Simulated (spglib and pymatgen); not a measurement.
Simulated powder pattern, Fe Kα, λ = 1.93735 Å (kinematic, ideal powder, no thermal factors, no anomalous dispersion; the 14 strongest lines at most, above 1 %, up to 2θ = 90°):

```csv
2θ (°),I/Imax (%)
29.34,12
42.72,44
43.75,100
44.15,38
48.45,12
50.90,20
51.68,35
52.72,44
70.27,20
73.54,7.5
74.08,9.0
75.48,13
82.47,8.2
87.90,23
```

**Question.** To which candidate does the pattern belong?
A) YbGePd, Imm2 (No. 44), a = 4.4451 Å, b = 21.2663 Å, c = 7.5113 Å, α = β = γ = 90.00°
B) YbCu4Pd, F-43m (No. 216), a = b = c = 6.9946 Å, α = β = γ = 90.00°
C) YbAl2Pd, Cmcm (No. 63), a = 4.2855 Å, b = 9.9631 Å, c = 7.2700 Å, α = β = γ = 90.00°
D) YbGa2Pd, Cmcm (No. 63), a = 4.4351 Å, b = 9.8686 Å, c = 6.8838 Å, α = β = γ = 90.00°

**Answer.** A, YbGePd, Imm2 (No. 44), a = 4.4451 Å, b = 21.2663 Å, c = 7.5113 Å, α = β = γ = 90.00°

Other candidates: YbGa2Pd, DFT-relaxed, Materials Project mp-972051; YbAl2Pd, DFT-relaxed, Materials Project mp-1080600; YbCu4Pd, DFT-relaxed, Materials Project mp-1077750.

The structure is the DFT-relaxed one (GGA, GGA+U or r2SCAN) of Materials Project entry mp-568724. (spglib and pymatgen; tolerance 0.01 Å.)
